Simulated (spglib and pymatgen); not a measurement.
Space group Fm-3m (No. 225); a = 8.0350 Å, b = 8.0350 Å, c = 8.0350 Å, α = 90.00°, β = 90.00°, γ = 90.00°

```csv
atom,site,symmetry,x,y,z
Sr,8c,-43m,0.2500,0.2500,0.2500
Ta,4a,m-3m,0.0000,0.0000,0.0000
Mn,4b,m-3m,0.5000,0.5000,0.5000
O,24e,4m.m,0.0000,0.0000,0.2474
```

Question: Do the factor-group analysis of the Γ-point phonons.

Answer: Point group m-3m, 10 atoms in the primitive cell, 30 modes. Γ = A1g + Eg + T1g + 2T2g + 5T1u + T2u. Acoustic: T1u. IR active: 4T1u. Raman active: A1g + Eg + 2T2g. Silent: T1g + T2u. (Labels as in phonopy's character tables, standard setting.)

Structure: Materials Project mp-1218683, relaxed with DFT. Analysis: spglib and pymatgen, 0.01 Å.
